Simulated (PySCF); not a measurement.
Gas-phase reaction: SiHCl + SiH3 ⇌ SiCl + SiH4

Energies from PySCF (xtb for GFN2), thermal terms from the rigid-rotor harmonic-oscillator model, ideal gas at 1 bar. † marks an energy on the PBE0/def2-TZVP geometry and frequencies; other levels use their own. MP2 and CCSD(T) freeze the core. 6-31G* has spherical d functions here. Open shells (unrestricted): SiH3 (multiplicity 2), SiCl (multiplicity 2); the rest are closed-shell singlets. GFN2 has no spin-polarisation term. Spin-orbit splitting is ignored; it lowers the true energy and changes the entropy of SiCl. B3LYP is the form with VWN-RPA correlation. SiHCl: computed as isolated molecules; such fragments, hydroxides, amides, oligomers or adducts are transient or little studied in the gas. MP2 isn't extrapolated to the basis-set limit. CCSD(T) isn't extrapolated to the basis-set limit.

```tsv
level	ΔH°(298 K), kJ
B3LYP/6-31G*	-78
B3LYP/def2-TZVP†	(withheld)
CCSD(T)/def2-SVP†	(withheld)
GFN2-xTB	(withheld)
HF/6-31G*	(withheld)
M06-2X/def2-TZVP†	-68
MP2/def2-TZVPP†	-75
PBE/def2-SVP	-72
PBE0/def2-SVP†	-74
r2SCAN/def2-TZVP†	-71
ωB97X-V/def2-TZVP†	-79
```

Question: What belongs in the gaps?

Answer: 
- B3LYP/def2-TZVP†, ΔH°(298 K), kJ: -77
- CCSD(T)/def2-SVP†, ΔH°(298 K), kJ: -75
- GFN2-xTB, ΔH°(298 K), kJ: -71
- HF/6-31G*, ΔH°(298 K), kJ: -78
